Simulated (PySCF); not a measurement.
Gas-phase reaction: SiCl3 + 2 H → SiH2Cl + Cl2

Computed with PySCF and rigid-rotor harmonic-oscillator thermochemistry at 1 bar. † marks an energy on the PBE0/def2-TZVP geometry and frequencies. MP2 and CCSD(T) freeze the core. Open shells (unrestricted): SiCl3 (multiplicity 2), H (multiplicity 2), SiH2Cl (multiplicity 2); the rest are closed-shell singlets. SiH2Cl: computed as isolated molecules; such fragments, hydroxides, amides, oligomers or adducts are transient or little studied in the gas. MP2 isn't extrapolated to the basis-set limit. CCSD(T) isn't extrapolated to the basis-set limit.

PBE/def2-TZVP† gives ΔH°(298 K) = -80 kJ.

Task: What do ωB97X-V/def2-TZVP†, CCSD(T)/def2-SVP†, MP2/def2-TZVPP† give?

Result: ωB97X-V/def2-TZVP†: -82 kJ; CCSD(T)/def2-SVP†: -71 kJ; MP2/def2-TZVPP†: -40 kJ. For scale, ΔH°(298 K) is -80 kJ at this level, -80 kJ at ωB97M-V/def2-TZVP†, and runs from -307 to 17 kJ over the 20 levels computed.
